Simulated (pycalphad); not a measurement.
**Effect of Ta content in Ti-Ta**

Source of the numbers: pycalphad with the COST 507 light-alloy database (1999); pressure 1 atm. The database dates from 1999; later assessments differ in places, in temperatures and in the compounds included. Phase fractions are per mole of atoms. Diffusion is slow at the low end, where real alloys seldom reach equilibrium.

```csv
alloy,liquidus (K),first solid,solidus (K),phases at 500 K
Ti-24.4Ta (at.%),2222,BCC_A2,2123,"HCP_A3 0.75, BCC_A2 0.25"
Ti-36.6Ta (at.%),2359,BCC_A2,2215,"HCP_A3 0.62, BCC_A2 0.38"
Ti-48.8Ta (at.%),2510,BCC_A2,2322,"BCC_A2 0.51, HCP_A3 0.49"
```

BCC_A2 is bcc; HCP_A3 is hcp.
